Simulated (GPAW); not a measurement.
```xyz
2
Lattice="0.0000 2.7563 2.7563 2.7563 0.0000 2.7563 2.7563 2.7563 0.0000" Properties=species:S:1:pos:R:3 pbc="T T T"
Ag     0.0000     0.0000     0.0000
Cl     2.7563     2.7563     2.7563
```

Method: LDA (Perdew-Wang 92), GPAW PAW datasets LDA (gpaw-data 1.0.1) (plane waves; GPAW).

The set-up and first iterations of a GPAW log for AgCl (Fm-3m, 2 atoms in the cell):

```
Input parameters:
  convergence: {bands: -2,
                forces: 0.001}
  kpts: [16 16 16]
  maxiter: 150
  mode: {ecut: 550,
         name: pw}
  nbands: -4
  occupations: {name: fermi-dirac,
                width: 0.02}
  symmetry: {symmorphic: False,
             tolerance: 0.0005}

species:
  Ag:
    name: Silver
    Z: 47.0
    valence: 17
    core: 30
    charge: 0.0
    file: Ag.LDA.gz

    # Using partial waves for Ag as LCAO basis

  Cl:
    name: Chlorine
    Z: 17.0
    valence: 7
    core: 10
    charge: 0.0
    file: Cl.LDA.gz

    # Using partial waves for Cl as LCAO basis

Reference energy: -156983.661887  # eV

Spin-paired calculation

Convergence criteria:
 Maximum [total energy] change in last 3 cyles: 0.0005 eV / valence electron
 Maximum integral of absolute [dens]ity change: 0.0001 electrons / valence electron
 Maximum integral of absolute [eigenst]ate change: 4e-08 eV^2 / valence electron
   [... lines left out ...]
  Cutoff energy: 550.000 eV
  Number of coefficients (min, max): 1212, 1244
  Pulay-stress correction: 0.000000 eV/Ang^3 (de/decut=0.000000)

Occupation numbers: Fermi-Dirac:
  width: 0.0200  # eV

Eigensolver

Densities:
  Coarse grid: 24*24*24 grid
  Fine grid: 48*48*48 grid
  Total Charge: 0.000000

Density mixing:
  Method: separate
  Backend: pulay
  Linear mixing parameter: 0.05
  old densities: 5
  Damping of long wavelength oscillations: 50

Hamiltonian:
  XC and Coulomb potentials evaluated on a 48*48*48 grid
  External potential:
    NoExternalPotential

Number of atoms: 2
Number of atomic orbitals: 16
Number of bands in calculation: 16
Number of valence electrons: 24
Bands to converge: 14

Density initialized from atomic densities
  16 bands from LCAO basis set

Atomic positions and initial magnetic moments

Positions:
   0 Ag     0.000000    0.000000    0.000000    ( 0.0000,  0.0000,  0.0000)
   1 Cl     2.756306    2.756306    2.756306    ( 0.0000,  0.0000,  0.0000)

Unit cell:
           periodic     x           y           z      points  spacing
  1. axis:    yes    0.000000    2.756306    2.756306    24     0.1326
  2. axis:    yes    2.756306    0.000000    2.756306    24     0.1326
  3. axis:    yes    2.756306    2.756306    0.000000    24     0.1326

  Lengths:   3.898005   3.898005   3.898005
  Angles:   60.000000  60.000000  60.000000

Effective grid spacing dv^(1/3) = 0.1447
     iter     time        total  log10-change:
                         energy   eigst   dens  force
iter:   1 --:--:--    -6.973459   +0.42
iter:   2 --:--:--    -6.960740   -0.68  -1.61
iter:   3 --:--:--    -6.858015   -1.63  -1.64
iter:   4 --:--:--    -6.857231   -2.72  -1.91
iter:   5 --:--:--    -6.860403c  -2.81  -1.92
iter:   6 --:--:--    -6.852257c  -3.42  -2.53
iter:   7 --:--:--    -6.849973c  -3.51  -2.81
iter:   8 --:--:--    -6.849614c  -3.62  -3.15
iter:   9 --:--:--    -6.849630c  -3.97  -3.36
iter:  10 --:--:--    -6.849520c  -4.26  -3.49
iter:  11 --:--:--    -6.849520c  -4.64  -4.70c
iter:  12 --:--:--    -6.849520c  -4.51  -4.82c
iter:  13 --:--:--    -6.849521c  -4.70  -4.82c
iter:  14 --:--:--    -6.849520c  -5.01  -4.61c
```

Q: How does the run end?

A: The run converged in 26 iterations. Its thresholds were met; that alone does not show that basis and mesh suffice. Warnings to mind: Note: your k-points are not as symmetric as your crystal!. It ends on: free energy E − TS (from the program's reference atoms) -6.8495 eV; top of the valence band (on the code's own zero) 3.95 eV; gap on the k-point mesh 0.67 eV; pressure -4.81 GPa. The log goes on:

```
iter:  15 --:--:--    -6.849520c  -5.34  -4.95c
   [... 5 lines left out ...]
iter:  21 --:--:--    -6.849520c  -6.40  -5.36c
iter:  22 --:--:--    -6.849520c  -6.67  -5.66c
iter:  23 --:--:--    -6.849520c  -7.07  -5.67c
iter:  24 --:--:--    -6.849520c  -7.19  -5.82c
iter:  25 --:--:--    -6.849520c  -7.57c -5.74c
iter:  26 --:--:--    -6.849520c  -7.70c -5.85c -29.06c
Converged after 26 iterations.

Dipole moment: (-0.000000, -0.000000, -0.000000) |e|*Ang

Energy contributions relative to reference atoms: (reference = -156983.661887)

Kinetic:         +5.787819
Potential:       -5.885320
External:        +0.000000
XC:              -6.771728
Entropy (-ST):   -0.000000
Local:           +0.019709
SIC:             +0.000000
--------------------------
Free energy:     -6.849520
Extrapolated:    -6.849520

Showing only first 2 kpts
 Kpt  Band  Eigenvalues  Occupancy
  0    10      1.75720    2.00000
  0    11      1.94503    2.00000
  0    12      4.77343    0.00000
  0    13     14.13584    0.00000

  1    10      1.70745    2.00000
  1    11      1.70745    2.00000
  1    12      4.62466    0.00000
  1    13     14.37898    0.00000

Fermi level: 4.32478

Gap: 0.671 eV
Transition (v -> c):
  (s=0, k=407, n=11, [0.47, 0.47, 0.47]) -> (s=0, k=1, n=12, [0.03, 0.03, 0.03])
Direct/indirect transitions are different
Direct gap: 2.808 eV
Transition at: (s=0, k=5, n=11, [0.09, 0.03, 0.03])
Energy (eV): -6.84952

Forces in eV/Ang:
  0 Ag    0.00000   -0.00000   -0.00000
  1 Cl    0.00000   -0.00000    0.00000

Stress tensor:
     0.030014     0.000000     0.000000
     0.000000     0.030014    -0.000000
     0.000000    -0.000000     0.030014
Stress (GPa, Voigt): [ 4.8087  4.8087  4.8087 -0.      0.      0.    ]
```

For comparison: a first run was changed to give this one (kpts: 7 7 7 → 16 16 16), and from it to this one the free energy stays essentially unchanged (within 1 meV/atom), the pressure hardly changes (-4.80 to -4.81 GPa) and the gap on the mesh goes from 0.880 to 0.671 eV.

The starting cell comes from a database of computed structures (which also holds hypothetical and non-ambient phases and stackings), without a prior relaxation at this level. Its lattice was rescaled by a random factor within 2.5 % of one. With a pressure of about -5 GPa the cell is away from its equilibrium volume at this level.

The run was DFT LDA (Perdew-Wang 92), plane waves, GPAW PAW datasets LDA (gpaw-data 1.0.1). Main settings of its input:

* **mode**: pw
* **ecut**: 550 eV
* **xc**: LDA
* **kpts**: 16 16 16
* **mesh shift (steps)**: 0.5 0.5 0.5
* **occupations.name**: fermi-dirac
* **occupations.width**: 0.02 eV
* **nbands**: -4
* **convergence.forces**: 0.001 eV/Å
* **convergence.bands**: -2
* **symmetry.symmorphic**: false
* **symmetry.tolerance**: 0.0005
